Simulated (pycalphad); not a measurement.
CALPHAD calculation (pycalphad, COST 507 light-alloy database (1999)), 1 atm. The database dates from 1999; later assessments differ in places, in temperatures and in the compounds included.

Molar enthalpy of Al-23.9Sn-1.175Zn (wt.%) in equilibrium (SER reference):

```tsv
T (K)	H (kJ/mol)	phases
1100	35.21	LIQUID
1060	33.95	LIQUID
1020	32.69	LIQUID
980	31.43	LIQUID
940	30.17	LIQUID
900	28.91	LIQUID
860	19.05	FCC_A1 + LIQUID
820	16.03	FCC_A1 + LIQUID
780	14.45	FCC_A1 + LIQUID
740	13.04	FCC_A1 + LIQUID
700	11.73	FCC_A1 + LIQUID
660	10.47	FCC_A1 + LIQUID
620	9.26	FCC_A1 + LIQUID
580	8.09	FCC_A1 + LIQUID
540	6.95	FCC_A1 + LIQUID
500	5.83	FCC_A1 + LIQUID
460	4.25	FCC_A1 + BCT_A5
420	3.18	FCC_A1 + BCT_A5
380	2.14	FCC_A1 + BCT_A5
```

Cooling from 900 K to 460 K, across the freezing range, releases 24.7 kJ/mol, or 739 J/g. The slope is 31 J/(mol K) in the liquid and 27 J/(mol K) just below the solidus, where it includes any heat of precipitation. Liquidus 897 K, solidus 498 K. Changes were sought between steps of 40 K, so a narrower field can be missed.

FCC_A1 is fcc; BCT_A5 is bct (Sn).
